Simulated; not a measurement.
System: AlF2, net charge -1, singlet state. SMILES of the parent species: [F][Al][F]
Structure (B3LYP-D3(BJ)/def2-TZVP minimum search):
```xyz
3

Al     0.6155    -0.0611    -0.1731
F     -0.5876     1.0596    -0.7422
F     -0.3015    -0.9714     0.9922
```
Charge -1, spin multiplicity 1.

Computed values are from the program. Correlated levels leave the core frozen unless marked. No spin-orbit coupling. Non-relativistic. CBS marks a two-point X^-3 extrapolation of the correlation energy; Hartree-Fock from the larger set.

The Hartree-Fock reference is unstable (checked in the largest basis), which strains HF and MP2. 

What is the T1 diagnostic at CCSD/aug-cc-pV(Q+d)Z?

0.016.

What is the total energy at CCSD(T)/CBS(aug-cc-pV(T+d)Z,aug-cc-pV(Q+d)Z)?

-441.7734 Eh.

What is the highest harmonic wavenumber at B3LYP-D3(BJ)/def2-TZVP?

640 cm⁻¹.

What is the entropy, 298 K, 1 atm at B3LYP-D3(BJ)/def2-TZVP?

62.7 cal/(mol K), RRHO.

What is the zero-point energy at B3LYP-D3(BJ)/def2-TZVP, harmonic?

9.1 kJ/mol.
